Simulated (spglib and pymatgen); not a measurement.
SiSbPt₅ in P4/mmm

Space group P4/mmm (No. 123); a = b = 3.9964 Å, c = 7.2731 Å, α = β = γ = 90.00°

| atom | site | symmetry | x | y | z |
|---|---|---|---|---|---|
| Si | 1b | 4/mmm | 0.0000 | 0.0000 | 0.5000 |
| Sb | 1c | 4/mmm | 0.5000 | 0.5000 | 0.0000 |
| Pt | 4i | 2mm. | 0.0000 | 0.5000 | 0.3004 |
| Pt | 1a | 4/mmm | 0.0000 | 0.0000 | 0.0000 |

Generate every atomic position in the conventional cell.

7 atoms, in fractional coordinates:

```tsv
atom	x	y	z
Si	0.0000	0.0000	0.5000
Sb	0.5000	0.5000	0.0000
Pt	0.0000	0.5000	0.3004
Pt	0.0000	0.5000	0.6996
Pt	0.5000	0.0000	0.3004
Pt	0.5000	0.0000	0.6996
Pt	0.0000	0.0000	0.0000
```

The structure is the DFT-relaxed one (GGA, GGA+U or r2SCAN) of Materials Project entry mp-1025366. Analysis: spglib and pymatgen, 0.01 Å.
